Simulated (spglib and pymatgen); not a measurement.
Simulated powder pattern, Cu Kα, λ = 1.54184 Å (kinematic, ideal powder, no thermal factors, no anomalous dispersion; the 14 strongest lines at most, above 1 %, up to 2θ = 90°):

```csv
2θ (°),I/Imax (%)
31.87,14
35.23,21
36.54,67
38.69,100
39.55,66
45.38,8.8
48.24,7.9
52.35,12
54.55,17
59.62,11
61.13,18
69.45,23
72.56,19
76.64,8.5
```

Task: To which candidate does the pattern belong?
A) ZrGaCo, P-62m (No. 189), a = b = 6.9564 Å, c = 3.3075 Å, α = β = 90.00°, γ = 120.00°
B) ZrCoF6, Fm-3m (No. 225), a = b = c = 8.1675 Å, α = β = γ = 90.00°
C) Zr2InCo2, P4/mbm (No. 127), a = b = 7.2053 Å, c = 3.3646 Å, α = β = γ = 90.00°
D) Zr4In5Co2, P2/m (No. 10), a = 7.5169 Å, b = 3.2903 Å, c = 9.0375 Å, α = γ = 90.00°, β = 94.78°

Result: C, Zr2InCo2, P4/mbm (No. 127), a = b = 7.2053 Å, c = 3.3646 Å, α = β = γ = 90.00°

Other candidates: ZrCoF6, DFT-relaxed, Materials Project mp-554222; ZrGaCo, DFT-relaxed, Materials Project mp-1079246; Zr4In5Co2, DFT-relaxed, Materials Project mp-607475.

Coordinates from mp-22150 of the Materials Project (computed, not measured). Analysis: spglib and pymatgen, 0.01 Å.
